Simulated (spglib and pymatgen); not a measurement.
# Ba(AlTe₂)₂ in P4/nbm

Space group P4/nbm, origin choice 1 (No. 125); a = 8.6874 Å, b = 8.6874 Å, c = 6.7416 Å, α = 90.00°, β = 90.00°, γ = 90.00°

```tsv
atom	site	symmetry	x	y	z
Ba	2a	422	0.0000	0.0000	0.0000
Al	2d	-42m	0.0000	0.5000	0.5000
Al	2c	-42m	0.0000	0.5000	0.0000
Te	8m	..m	0.1650	0.3350	0.2506
```

The cell is strained by +2 % along [001]; perpendicular directions and fractional coordinates are kept.

Task: Give the symmetry of the changed crystal and its independent sites.

Result: Tetragonal, point group 4/mmm (order 16, from 16), Pearson symbol tP14. Geometry alone; nothing is said of energy. Sites in one of the equivalent settings:

Space group P4/nbm, origin choice 1 (No. 125); a = 8.6874 Å, b = 8.6874 Å, c = 6.8765 Å, α = 90.00°, β = 90.00°, γ = 90.00°

```tsv
atom	site	symmetry	x	y	z
Ba	2a	422	0.0000	0.0000	0.0000
Al	2d	-42m	0.0000	0.5000	0.5000
Al	2c	-42m	0.0000	0.5000	0.0000
Te	8m	..m	0.1650	0.3350	0.2506
```

Coordinates from mp-28505 of the Materials Project (computed, not measured). Analysis: spglib and pymatgen, 0.01 Å.
